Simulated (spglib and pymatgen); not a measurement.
Simulated powder pattern, Cu Kα1, λ = 1.54056 Å (kinematic, ideal powder, no thermal factors, no anomalous dispersion; the 14 strongest lines at most, above 1 %, up to 2θ = 90°):

```
2θ (°)  I/Imax (%)
------  ----------
13.14           50
19.76           95
23.28           43
24.00          100
26.00           96
27.91           53
29.23           47
31.28           94
38.98           39
41.90           85
43.39           57
44.31           57
44.49           38
45.00           69
```

Problem. Which structure gives this pattern?
(A) Ba3(NaSb2)2, P2₁/c (No. 14), a = 9.2902 Å, b = 8.2820 Å, c = 19.5666 Å, α = γ = 90.00°, β = 118.10°
(B) Ba7Ga4Sb9, Pmmn, origin choice 1 (No. 59), a = 10.9876 Å, b = 18.3853 Å, c = 7.2247 Å, α = β = γ = 90.00°
(C) Na2(GaSb)3, Pnma (No. 62), a = 26.9343 Å, b = 4.3082 Å, c = 7.2564 Å, α = β = γ = 90.00°
(D) Na6GaAs3, P1 (No. 1), a = 8.3506 Å, b = 8.4047 Å, c = 16.3688 Å, α = 95.86°, β = 94.12°, γ = 119.61°

Solution. C, Na2(GaSb)3, Pnma (No. 62), a = 26.9343 Å, b = 4.3082 Å, c = 7.2564 Å, α = β = γ = 90.00°

Other candidates: Ba7Ga4Sb9, DFT-relaxed, Materials Project mp-28314; Ba3(NaSb2)2, DFT-relaxed, Materials Project mp-1228324; Na6GaAs3, DFT-relaxed, Materials Project mp-1173830.

Coordinates from mp-28413 of the Materials Project (computed, not measured). By spglib and pymatgen, symprec 0.01 Å.
